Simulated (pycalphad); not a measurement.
## Effect of Cu content in Zn-Cu

Source of the numbers: pycalphad with the COST 507 light-alloy database (1999); pressure 1 atm. The database dates from 1999; later assessments differ in places, in temperatures and in the compounds included. Amounts are mole fractions of atoms.

```csv
alloy,liquidus (°C),first solid,solidus (°C),phases at 277 °C
Zn-13.02Cu (wt.%),623,BCC_A2,441,"HCP_A3 0.98, HCP_ZN 0.02"
Zn-26.15Cu (wt.%),772,CUZN_GAMMA,677,"HCP_A3 0.51, CUZN_GAMMA 0.49"
Zn-39.37Cu (wt.%),835,CUZN_GAMMA,831,CUZN_GAMMA 1.00
Zn-52.69Cu (wt.%),876,BCC_A2,869,BCC_B2 1.00
```

Database names, with the compositions (at.%) that they take in these runs: CUZN_GAMMA: Zn 60-69 Cu 31-40. BCC_A2 is bcc; BCC_B2 is ordered bcc (B2); HCP_A3 is hcp; HCP_ZN is hcp (Zn). In Cu-Zn the hcp model also describes the ε phase near CuZn₄.
